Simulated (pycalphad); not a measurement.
Computed with pycalphad from the COST 507 light-alloy database (1999), at 1 atm. The database dates from 1999; later assessments differ in places, in temperatures and in the compounds included. Diffusion is slow at the low end, where real alloys seldom reach equilibrium.

Molar enthalpy of Mg-0.6769Cu-0.06632Al (wt.%) in equilibrium (SER reference):

```json
[
 {"T (°C)": "777", "H (kJ/mol)": "30.51", "phases": "LIQUID"},
 {"T (°C)": "727", "H (kJ/mol)": "28.80", "phases": "LIQUID"},
 {"T (°C)": "677", "H (kJ/mol)": "27.08", "phases": "LIQUID"},
 {"T (°C)": "652", "H (kJ/mol)": "26.22", "phases": "LIQUID"},
 {"T (°C)": "627", "H (kJ/mol)": "17.76", "phases": "HCP_A3 + LIQUID"},
 {"T (°C)": "577", "H (kJ/mol)": "15.63", "phases": "HCP_A3 + LIQUID"},
 {"T (°C)": "527", "H (kJ/mol)": "14.00", "phases": "HCP_A3 + LIQUID"},
 {"T (°C)": "477", "H (kJ/mol)": "12.34", "phases": "HCP_A3 + CUMG2"},
 {"T (°C)": "452", "H (kJ/mol)": "11.59", "phases": "HCP_A3 + CUMG2"},
 {"T (°C)": "427", "H (kJ/mol)": "10.85", "phases": "HCP_A3 + CUMG2 + LAVES_C15"},
 {"T (°C)": "377", "H (kJ/mol)": "9.39", "phases": "HCP_A3 + CUMG2 + LAVES_C15"},
 {"T (°C)": "327", "H (kJ/mol)": "7.96", "phases": "HCP_A3 + CUMG2 + LAVES_C15"},
 {"T (°C)": "277", "H (kJ/mol)": "6.56", "phases": "HCP_A3 + CUMG2 + LAVES_C15"},
 {"T (°C)": "227", "H (kJ/mol)": "5.18", "phases": "HCP_A3 + CUMG2 + LAVES_C15"},
 {"T (°C)": "177", "H (kJ/mol)": "3.84", "phases": "HCP_A3 + CUMG2 + LAVES_C15"},
 {"T (°C)": "127", "H (kJ/mol)": "2.52", "phases": "HCP_A3 + CUMG2 + LAVES_C15"},
 {"T (°C)": "77", "H (kJ/mol)": "1.22", "phases": "HCP_A3 + CUMG2 + LAVES_C15"}
]
```

Cooling from 652 °C to 477 °C, across the freezing range, releases 13.9 kJ/mol, or 569 J/g. The slope is 34 J/(mol K) in the liquid and 30 J/(mol K) just below the solidus, where it includes any heat of precipitation. Liquidus 647 °C, solidus 482 °C. Changes were sought between steps of 25 K, so a narrower field can be missed.

Database names, with the compositions (at.%) that they take in these runs: CUMG2: Mg 67 Cu 33; LAVES_C15: Cu 45-47 Mg 33 Al 20-22. HCP_A3 is hcp.
